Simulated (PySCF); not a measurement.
Gas-phase reaction: 3 SiHF + 3 H2 → SiHF3 + 2 SiH4

Energies from PySCF, thermal terms from the rigid-rotor harmonic-oscillator model, ideal gas at 1 bar. † marks an energy on the PBE0/def2-TZVP geometry and frequencies; other levels use their own. MP2 freezes the core. All species are closed-shell singlets. SiHF: computed as isolated molecules; such fragments, hydroxides, amides, oligomers or adducts are transient or little studied in the gas. MP2 isn't extrapolated to the basis-set limit; its ΔH°(298 K) is -712.5 kJ in def2-SVP and -712.1 kJ in def2-TZVPP. The harmonic model lacks anharmonicity and excited electronic states, which grow with temperature; levels with a mode under 35 cm⁻¹ are left out.

```
level            ΔE electronic, kJ  ΔH°(298 K), kJ  ΔS°(298 K), J/K  ΔG°(1400 K), kJ
---------------  -----------------  --------------  ---------------  ---------------
MP2/def2-SVP†                 -755            -712             -421             -104
MP2/def2-TZVPP†               -755            -712             -421             -103
PBE/def2-SVP                  -713            -671             -421              -65
PBE0/def2-QZVP†               -745            -702             -421              -93
PBE0/def2-SVP†                -759            -716             -421             -108
```
ΔH° is lowest at PBE0/def2-SVP† and highest at PBE/def2-SVP. No reference value is set beside these.
